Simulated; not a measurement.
Worked example: self-consistent single point of InP (R3m, 2 atoms in the cell) in the unnamed code.

Computed with LDA (PW92), PAW files made with PBE (plane waves; the unnamed code).

The change in words: lattice scaled by 0.98; kpoints.mp_grid.grid: 7 7 7 → 13 13 13. Reference geometry:
```
CELL_PARAMETERS angstrom
      0.00000     2.92619     2.92619
      2.92619     0.00000     2.92619
      2.92619     2.92619     0.00000
ATOMIC_POSITIONS crystal
  In 0.00493 0.00493 0.00493
  P  0.25000 0.25000 0.25000
```

Reference input (self-consistent single point, DFT, LDA (PW92), plane waves, PAW files made with PBE): basis.ecutwfc = 420 eV; kpoints.mp_grid.grid = 7 7 7; hamiltonian.xc = lda; hamiltonian.pseudopotentials = {kind: paw} (the program's default PAW files); scf.occupations.method = fermi_dirac; scf.occupations.width = 0.02 eV. This run's input differs from it in these lines:

Input for the unnamed code:
```diff
@@ -3,5 +3,5 @@
   lattice:
-    - [0.000000, 2.926195, 2.926195]
-    - [2.926195, 0.000000, 2.926195]
-    - [2.926195, 2.926195, 0.000000]
+    - [0.000000, 2.867671, 2.867671]
+    - [2.867671, 0.000000, 2.867671]
+    - [2.867671, 2.867671, 0.000000]
   atoms:
@@ -12,3 +12,3 @@
 kpoints:
-  mp_grid: { grid: [7, 7, 7] }
+  mp_grid: { grid: [13, 13, 13] }
 hamiltonian:
```

Output, abridged:

```
SCF iter   1: F=—  HF=-6183.850413 eV  |F-HF|=—  |Δ(HF+E_count)|=         —  Δρ=3.52e-2  dr2=8.53e-1  ethr=3.10e-3  ⟨swp⟩=6.4  Hψ=20807  notcnv=0
all-band conjugate gradients solve this SCF's bands
preconditioner: auto → none
SCF iter   2: F=—  HF=-6183.588891 eV  |F-HF|=—  |Δ(HF+E_count)|=   2.62e-1  Δρ=1.59e-2  dr2=8.96e-2  ethr=3.10e-3  ⟨swp⟩=3.5  Hψ=8069  notcnv=0
SCF iter   3: F=—  HF=-6183.569430 eV  |F-HF|=—  |Δ(HF+E_count)|=   1.95e-2  Δρ=6.00e-3  dr2=1.18e-2  ethr=4.98e-4  ⟨swp⟩=2.6  Hψ=5213  notcnv=0
SCF iter   4: F=—  HF=-6183.567033 eV  |F-HF|=—  |Δ(HF+E_count)|=   2.40e-3  Δρ=8.11e-4  dr2=1.58e-4  ethr=6.56e-5  ⟨swp⟩=3.2  Hψ=6064  notcnv=0
SCF iter   5: F=—  HF=-6183.566995 eV  |F-HF|=—  |Δ(HF+E_count)|=   3.79e-5  Δρ=1.45e-4  dr2=6.06e-6  ethr=8.77e-7  ⟨swp⟩=2.0  Hψ=5112  notcnv=0
SCF iter   6: F=—  HF=-6183.566994 eV  |F-HF|=—  |Δ(HF+E_count)|=   4.34e-7  Δρ=2.00e-5  dr2=1.76e-7  ethr=3.37e-8  ⟨swp⟩=3.1  Hψ=5544  notcnv=0
SCF iter   7: F=-6183.566994 eV  HF=-6183.566994 eV  |F-HF|=2.42e-9  |Δ(HF+E_count)|=   2.96e-8  Δρ=2.03e-6  dr2=3.00e-9  ethr=5.56e-10  ⟨swp⟩=7.1  Hψ=15663  notcnv=0
SCF 1 converged in 7 iterations: F = -6183.566994 eV  dr2 = 3.00e-9
Free energy (F): -6183.566994 eV
Internal energy: -6183.566994 eV  (E = F + TS)
E sigma→0 (E₀):  -6183.566994 eV
Fermi energy:    8.085364 eV
--- Forces (eV/Å), atoms counted from 1 ---
  atom   1  In    -0.28974659    -0.28974659    -0.28974659
  atom   2  P      0.28974957     0.28974957     0.28974957
--- Stress (GPa, compression-positive) ---
        3.851242       1.078710       1.078710
        1.078710       3.851242       1.078710
        1.078710       1.078710       3.851242
  P = ⅓ Tr σ = 3.8512 GPa (38.512 kbar)
  The stress holds the Pulay correction. Without it, at fixed plane waves, as pw.x and ABINIT print it: P = 3.8336 GPa
```

The run converged in 7 iterations. Against the reference run the free energy rises by 9.6 meV/atom, the pressure goes from -0.86 to 3.85 GPa, the largest force goes from 0.437 to 0.502 eV/Å and the gap on the mesh goes from 0.448 to 0.779 eV.

The starting cell has typed, rounded lattice constants, without a prior relaxation at this level. Its lattice was rescaled by up to half a per cent. One atom was moved a little off its site on purpose. For this run, on top of that: lattice scaled by 0.98. With a pressure of about 4 GPa the cell is away from its equilibrium volume at this level. The unnamed code's pressure includes its estimate of the finite-basis (Pulay) stress.
